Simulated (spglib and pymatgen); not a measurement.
Space group R3c, hexagonal axes (No. 161); a = 5.1419 Å, b = 5.1419 Å, c = 13.9517 Å, α = 90.00°, β = 90.00°, γ = 120.00°

```tsv
atom	site	symmetry	x	y	z
Ti	6a	3.	0.0000	0.0000	0.4990
Zn	6a	3.	0.0000	0.0000	0.2203
O	18b	1	0.0343	0.3248	0.1034
```

Generate every atomic position in the conventional cell.

30 atoms, in fractional coordinates:

```tsv
atom	x	y	z
Ti	0.0000	0.0000	0.4990
Ti	0.0000	0.0000	0.9990
Ti	0.3333	0.6667	0.1657
Ti	0.3333	0.6667	0.6657
Ti	0.6667	0.3333	0.3323
Ti	0.6667	0.3333	0.8323
Zn	0.0000	0.0000	0.2203
Zn	0.0000	0.0000	0.7203
Zn	0.3333	0.6667	0.3870
Zn	0.3333	0.6667	0.8870
Zn	0.6667	0.3333	0.0536
Zn	0.6667	0.3333	0.5536
O	0.0085	0.3762	0.7701
O	0.0085	0.6324	0.2701
O	0.0343	0.3248	0.1034
O	0.0343	0.7095	0.6034
O	0.2905	0.3248	0.6034
O	0.2905	0.9657	0.1034
O	0.3419	0.0428	0.4367
O	0.3419	0.2990	0.9367
O	0.3676	0.3762	0.2701
O	0.3676	0.9915	0.7701
O	0.6238	0.6324	0.7701
O	0.6238	0.9915	0.2701
O	0.6752	0.7095	0.1034
O	0.6752	0.9657	0.6034
O	0.7010	0.0428	0.9367
O	0.7010	0.6581	0.4367
O	0.9572	0.2990	0.4367
O	0.9572	0.6581	0.9367
```

Structure: Materials Project mp-1078470, relaxed with DFT. (spglib and pymatgen; tolerance 0.01 Å.)
